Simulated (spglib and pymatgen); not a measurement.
CaMg: a form to analyse

This cell was written in a non-standard basis with a shifted origin.

```yaml
crystal:
  lattice:
    - [-3.18674, 1.80316, -4.21012]
    - [-4.29382, -3.16031, -1.64540]
    - [-5.36459, 1.67466, 0.92528]
  atoms:
    - { symbol: Ca, position: [0.91380, 0.02351, 0.34497] }
    - { symbol: Ca, position: [0.41380, 0.52351, 0.84497] }
    - { symbol: Mg, position: [0.66380, 0.77351, 0.09497] }
    - { symbol: Mg, position: [0.16380, 0.27351, 0.59497] }
```

Determine the space group and list the independent atoms.

Tetragonal, point group 4/mmm, Pearson symbol tP2; the primitive cell holds 2 atoms. Sites, in one of the equivalent choices of origin:

Space group P4/mmm (No. 123); a = 4.027 Å, b = 4.027 Å, c = 3.862 Å, α = 90.00°, β = 90.00°, γ = 90.00°

```tsv
atom	site	symmetry	x	y	z
Ca	1b	4/mmm	0.0000	0.0000	0.5000
Mg	1c	4/mmm	0.5000	0.5000	0.0000
```

The structure is the DFT-relaxed one (GGA, GGA+U or r2SCAN) of Materials Project entry mp-1094998. (spglib and pymatgen; tolerance 0.01 Å.)
